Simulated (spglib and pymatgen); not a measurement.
Space group Pbam (No. 55); a = 5.9478 Å, b = 11.5354 Å, c = 3.5579 Å, α = 90.00°, β = 90.00°, γ = 90.00°

```tsv
atom	site	symmetry	x	y	z
Dy	4h	..m	0.3694	0.1488	0.5000
B	4g	..m	0.1123	0.0467	0.0000
B	4g	..m	0.1366	0.4691	0.0000
B	4g	..m	0.0233	0.1922	0.0000
B	4g	..m	0.2109	0.3132	0.0000
Rh	4h	..m	0.3581	0.4054	0.5000
```

Problem. List the strongest reflections for Mo Kα radiation (λ = 0.71073 Å).

Solution. Simulated powder pattern, Mo Kα, λ = 0.71073 Å (kinematic, ideal powder, no thermal factors, no anomalous dispersion; the 30 strongest lines at most, above 1 %, up to 2θ = 45°):

```tsv
2θ (°)	d (Å)	I/Imax (%)	hkl
11.46	3.558	100	(001)
12.64	3.229	20	(130)
14.16	2.884	45	(040)
14.18	2.880	71	(210)
15.74	2.595	23	(140)
17.09	2.391	26	(131)
17.38	2.352	29	(230)
18.25	2.240	56	(041)
18.27	2.238	91	(211)
19.52	2.097	33	(141)
20.87	1.962	42	(231)
22.48	1.823	16	(250)
23.05	1.779	27	(002)
25.31	1.622	17	(251)
25.86	1.588	9.6	(170)
27.15	1.514	15	(042)
27.16	1.513	24	(212)
27.65	1.487	12	(400)
28.03	1.467	9.4	(142)
28.37	1.450	12	(171)
29.01	1.419	13	(232)
29.38	1.401	11	(180)
30.02	1.372	18	(401)
31.63	1.304	18	(181)
32.42	1.273	11	(252)
33.34	1.239	17	(441)
34.64	1.194	11	(371)
36.30	1.141	10	(402)
37.67	1.101	9.5	(182)
37.82	1.097	10	(213)
```

Structure: Materials Project mp-1212866, relaxed with DFT. (spglib and pymatgen; tolerance 0.01 Å.)
